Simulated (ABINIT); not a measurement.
ABINIT run on Ti2H (P1, 6 atoms in the cell): self-consistent single point

Level of theory: PBEsol, norm-conserving pseudopotentials (PseudoDojo nc-sr-04 PBEsol standard) (plane waves; ABINIT).

Input:

```
# Ti2H, PseudoDojo nc-sr-04 PBEsol standard
pp_dirpath "./"
pseudos "Ti.upf, H.upf"
acell 4.2292000000 4.2292000000 4.2292000000 Angstrom
rprim
         1.0000000000    0.0000000000    0.0000000000
         0.0000000000    1.0000000000    0.0000000000
         0.0000000000    0.0000000000    1.0000000000
natom 6
ntypat 2
znucl 22 1
typat 1 1 1 1 2 2
xred
         0.2549980000    0.7484790000    0.2542330000
         0.7477110000    0.7519950000    0.7468420000
         0.7436770000    0.2547890000    0.2519810000
         0.2488900000    0.2513470000    0.7475810000
         0.0019600000    0.0023340000    0.9960330000
         0.5027650000    0.4910550000    0.5033310000
ecut 84 Ry
occopt 3
tsmear 0.00367493
nband 33
kptopt 1
ngkpt 5 5 5
nshiftk 1
shiftk 0 0 0
nstep 80
tolvrs 1.0e-11
prtwf 0
prtden 0
enunit 2
```

Output (repeated stretches shortened):

```
 Symmetries : space group P1 (#  1); Bravais aP (primitive triclinic)

 -outvars: echo values of preprocessed input variables --------
            acell      7.9920297612E+00  7.9920297612E+00  7.9920297612E+00 Bohr
             ecut      4.20000000E+01 Hartree
           enunit           2
              ixc     -116133
         kptrlatt        5    0    0      0    5    0      0    0    5
          kptrlen      3.99601488E+01
            natom           6
            nband          33
            ngfft          48      48      48
             nkpt          63
            nstep          80
             nsym           1
           ntypat           2
           occopt           3
          spgroup           1
           tolvrs      1.00000000E-11
           tsmear      3.67493000E-03 Hartree
            typat      1  1  1  1  2  2
             xred      2.5499800000E-01  7.4847900000E-01  2.5423300000E-01
                       7.4771100000E-01  7.5199500000E-01  7.4684200000E-01
                       7.4367700000E-01  2.5478900000E-01  2.5198100000E-01
                       2.4889000000E-01  2.5134700000E-01  7.4758100000E-01
                       1.9600000000E-03  2.3340000000E-03  9.9603300000E-01
                       5.0276500000E-01  4.9105500000E-01  5.0333100000E-01
            znucl       22.00000    1.00000

== DATASET  1 ==================================================================

 Real(R)+Recip(G) space primitive vectors, cartesian coordinates (Bohr,Bohr^-1):
 R(1)=  7.9920298  0.0000000  0.0000000  G(1)=  0.1251247  0.0000000  0.0000000
 R(2)=  0.0000000  7.9920298  0.0000000  G(2)=  0.0000000  0.1251247  0.0000000
 R(3)=  0.0000000  0.0000000  7.9920298  G(3)=  0.0000000  0.0000000  0.1251247
 Unit cell volume ucvol=  5.1047124E+02 bohr^3
 Angles (23,13,12)=  9.00000000E+01  9.00000000E+01  9.00000000E+01 degrees

 getcut: wavevector=  0.0000  0.0000  0.0000  ngfft=  48  48  48
         ecut(hartree)=     42.000   => boxcut(ratio)=   2.05871

12 -116133 2 -1 1586                          pspcod,pspxc,lmax,lloc,mmax
     nproj     2     2     2

12 -116133 1 -1 1180                          pspcod,pspxc,lmax,lloc,mmax
     nproj     2     1     0

   2.98946715E+03                                ecore*ucvol(ha*bohr**3)

_setup2: Arith. and geom. avg. npw (full set) are    6635.144    6635.133

--- !BeginCycle
solver: {iscf: 7, nstep: 80, nline: 4, wfoptalg: 0, }
tolerances: {tolvrs: 1.00E-11, }
...

     iter   Etot(hartree)      deltaE(h)  residm     vres2
 ETOT  1  -238.09623461500    -2.381E+02 1.624E-01 4.613E+02
 ETOT  2  -238.27810795376    -1.819E-01 2.044E-02 4.722E+02
 ETOT  3  -238.32089668450    -4.279E-02 1.495E-02 5.627E+02
 ETOT  4  -238.40365800179    -8.276E-02 6.837E-03 1.470E+01
 ETOT  5  -238.40292340805     7.346E-04 5.809E-03 2.287E+01
 ETOT  6  -238.40637708662    -3.454E-03 3.490E-03 2.058E-01
   [... 17 lines left out ...]
 ETOT 24  -238.40646204150     4.675E-11 3.582E-04 6.865E-10
 ETOT 25  -238.40646204151    -1.180E-11 3.949E-04 1.716E-10
 ETOT 26  -238.40646204152    -1.049E-11 3.093E-04 6.766E-11
 ETOT 27  -238.40646204154    -1.339E-11 3.354E-04 1.989E-11
 ETOT 28  -238.40646204155    -9.067E-12 2.557E-04 7.899E-12

 At SCF step   28       vres2   =  7.90E-12 < tolvrs=  1.00E-11 =>converged.

 Cartesian components of stress tensor (hartree/bohr^3)
  sigma(1 1)=  1.13427913E-04  sigma(3 2)= -2.86703765E-06
  sigma(2 2)=  1.15098884E-04  sigma(3 1)=  2.56867217E-05
  sigma(3 3)=  1.13996462E-04  sigma(2 1)= -1.32679647E-05

 ----iterations are completed or convergence reached----

 reduced coordinates (array xred) for    6 atoms
       0.254998000000      0.748479000000      0.254233000000
       0.747711000000      0.751995000000      0.746842000000
       0.743677000000      0.254789000000      0.251981000000
       0.248890000000      0.251347000000      0.747581000000
       0.001960000000      0.002334000000      0.996033000000
       0.502765000000      0.491055000000      0.503331000000
 cartesian forces (eV/Angstrom) at end:
    1     -0.28943668312931     0.20982018075822    -0.25487073045380
    2      0.16738239511261     0.09557963090515     0.20316673855608
    3      0.45360999123065    -0.40445680351578    -0.37060598254231
    4     -0.13540671025618    -0.14659289856346     0.20099538743486
    5     -0.08428900701555    -0.06850653015966     0.20641645180827
    6     -0.11185998594222     0.31415642057554     0.01489813519690
 frms,max,avg= 2.3850697E-01 4.5360999E-01   5.721E-07 -1.078E-06  5.784E-09 e/A
 length scales=  7.992029761200  7.992029761200  7.992029761200 bohr
              =  4.229200000000  4.229200000000  4.229200000000 angstroms
 Fermi (or HOMO) energy (hartree) =   0.33346   Average Vxc (hartree)=  -0.42680
 Eigenvalues (hartree) for nkpt=  63  k points:
 kpt#   1, nband= 33, wtk=  0.00800, kpt=  0.0000  0.0000  0.0000 (reduced coord)
  -1.74705   -1.74290   -1.74247   -1.74209   -0.89102   -0.88379   -0.88376   -0.87619
  -0.87591   -0.87563   -0.87288   -0.87273   -0.87258   -0.86698   -0.86688   -0.86678
   0.02300    0.18549    0.20163    0.24013    0.24044    0.24063    0.27762    0.27763
   0.35555    0.35577    0.35607    0.41375    0.41444    0.42493    0.42581    0.45122
   0.45260
      occupation numbers for kpt#   1
   2.00000    2.00000    2.00000    2.00000    2.00000    2.00000    2.00000    2.00000
   2.00000    2.00000    2.00000    2.00000    2.00000    2.00000    2.00000    2.00000
   2.00000    2.00000    2.00000    2.00000    2.00000    2.00000    2.00000    2.00000
   0.00489    0.00460    0.00424    0.00000    0.00000    0.00000    0.00000    0.00000
   0.00000
 prteigrs : prtvol=0 or 1, do not print more k-points.

 Fermi (or HOMO) energy (eV) =   9.07381   Average Vxc (eV)= -11.61370
 Eigenvalues (   eV  ) for nkpt=  63  k points:
 kpt#   1, nband= 33, wtk=  0.00800, kpt=  0.0000  0.0000  0.0000 (reduced coord)
 -47.53963  -47.42666  -47.41497  -47.40478  -24.24586  -24.04904  -24.04837  -23.84231
 -23.83476  -23.82716  -23.75238  -23.74832  -23.74411  -23.59163  -23.58903  -23.58632
   0.62590    5.04739    5.48673    6.53439    6.54266    6.54781    7.55435    7.55482
   9.67488    9.68097    9.68913   11.25882   11.27740   11.56299   11.58697   12.27828
  12.31575
 prteigrs : prtvol=0 or 1, do not print more k-points.

--- !EnergyTerms
comment             : Components of total free energy in Hartree
kinetic             :  9.48297763632140E+01
hartree             :  5.00307837928014E+01
xc                  : -3.52595998476076E+01
Ewald energy        : -1.68050031545308E+02
psp_core            :  5.85628909615913E+00
local_psp           : -1.87498707400326E+02
non_local_psp       :  1.69221277026068E+00
internal            : -2.38399276770807E+02
'-kT*entropy'       : -7.18527074065946E-03
total_energy        : -2.38406462041547E+02
total_energy_eV     : -6.48736975331706E+03
band_energy         : -3.05814326311965E+01
...

-Cartesian components of stress tensor (GPa)         [Pressure= -3.3591E+00 GPa]
- sigma(1 1)=  3.33716386E+00  sigma(3 2)= -8.43511457E-02
- sigma(2 2)=  3.38632551E+00  sigma(3 1)=  7.55729317E-01
- sigma(3 3)=  3.35389113E+00  sigma(2 1)= -3.90356934E-01

 Calculation completed.
```

The run converged in 28 iterations.

The starting cell comes from a database of computed structures (which also holds hypothetical and non-ambient phases and stackings), without a prior relaxation at this level. Its atoms were displaced at random from the sites of space group no. 224. Spin polarisation is off. With a pressure of about -3 GPa the cell is away from its equilibrium volume at this level.

Cost on one core of a shared machine: roughly 10 min.
